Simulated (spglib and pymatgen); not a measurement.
```
CELL_PARAMETERS angstrom
      4.13955     0.00000     0.00000
      0.00000     4.14356     5.86367
      0.00000    -4.14356     5.86367
ATOMIC_POSITIONS crystal
  Zn 0.00000 0.99982 0.99982
  Zn 0.50000 0.99909 0.50065
  Zn 0.50000 0.50065 0.99909
  Cd 0.00000 0.50114 0.50114
  Se 0.50000 0.36324 0.36324
  Se 0.00000 0.36982 0.89146
  Se 0.00000 0.89146 0.36982
  Se 0.50000 0.87477 0.87477
```

Task: Give it as an XYZ file.

Result: 
```xyz
8
Lattice="4.1395 0.0000 0.0000 0.0000 4.1436 5.8637 0.0000 -4.1436 5.8637" Properties=species:S:1:pos:R:3 pbc="T T T"
Zn     0.0000     0.0000    11.7252
Zn     2.0698     2.0653     8.7940
Zn     2.0698    -2.0653     8.7940
Cd     0.0000     0.0000     5.8770
Se     2.0698     0.0000     4.2598
Se     0.0000    -2.1614     7.3957
Se     0.0000     2.1614     7.3957
Se     2.0698     0.0000    10.2587
```

The structure is the DFT-relaxed one (GGA, GGA+U or r2SCAN) of Materials Project entry mp-1215531. Worked out with spglib and pymatgen to 0.01 Å.
